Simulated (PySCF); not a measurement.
Gas-phase reaction: GaH(CH3)2 + CO + CH3OCH3 = Ga(CH3)3 + 2 HCHO (formaldehyde)

Energies from PySCF, thermal terms from the rigid-rotor harmonic-oscillator model, ideal gas at 1 bar. † marks an energy on the PBE0/def2-TZVP geometry and frequencies; other levels use their own. MP2 freezes the core. 6-31G* has spherical d functions here. All species are closed-shell singlets. B3LYP is the form with VWN-RPA correlation. Ga: all electrons, no relativistic terms. Methyl groups turn as free rotors in GaH(CH3)2, Ga(CH3)3. GaH(CH3)2: computed as isolated molecules; such fragments, hydroxides, amides, oligomers or adducts are transient or little studied in the gas. MP2 isn't extrapolated to the basis-set limit; its ΔH°(298 K) is 26.4 kJ in def2-SVP and 18.2 kJ in def2-TZVPP. The harmonic model lacks anharmonicity and excited electronic states, which grow with temperature; levels with a mode under 35 cm⁻¹ are left out. Internal rotation in CH3OCH3 is treated as a harmonic vibration of one conformer, which makes the entropy rough.

```csv
level,"ΔE electronic, kJ","ΔH°(298 K), kJ","ΔS°(298 K), J/K","ΔG°(1000 K), kJ"
B3LYP/6-31G*,24,20,12,9
B3LYP/def2-TZVP†,18,13,12,2
BLYP/def2-TZVP†,7,2,12,-9
HF/6-31G*,72,67,12,56
MP2/def2-TZVPP†,23,18,12,7
PBE/def2-SVP,6,1,13,-12
PBE/def2-TZVP†,3,-2,12,-13
PBE0/def2-SVP†,18,13,12,2
r2SCAN/def2-TZVP†,16,11,12,0
```
ΔH° is lowest at PBE/def2-TZVP† and highest at HF/6-31G*. No reference value is set beside these.
